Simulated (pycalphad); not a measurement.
# Phase fractions of Cu-62.53Cr (wt.%)

Computed with pycalphad from the COST 507 light-alloy database (1999), at 1 atm. These are 1990s assessments: newer ones move some temperatures and phases. Phase fractions are per mole of atoms. Diffusion is slow at the low end, where real alloys seldom reach equilibrium.

```csv
T (°C),LIQUID,BCC_A2,FCC_A1
1727,1.000,-,-
1627,0.889,0.111,-
1527,0.506,0.494,-
1427,0.374,0.626,-
1327,0.352,0.648,-
1227,[?],[?],-
1127,[?],[?],-
1027,-,0.669,0.331
927,-,0.670,0.330
827,-,0.671,0.329
727,-,0.671,0.329
627,-,0.671,0.329
527,-,0.671,0.329
427,-,0.671,0.329
327,-,0.671,0.329
227,-,0.671,0.329
```

Q: Complete the blanks.

A: 
- 1227, LIQUID: 0.342
- 1227, BCC_A2: 0.658
- 1127, LIQUID: 0.337
- 1127, BCC_A2: 0.663

FCC_A1 is fcc; BCC_A2 is bcc.
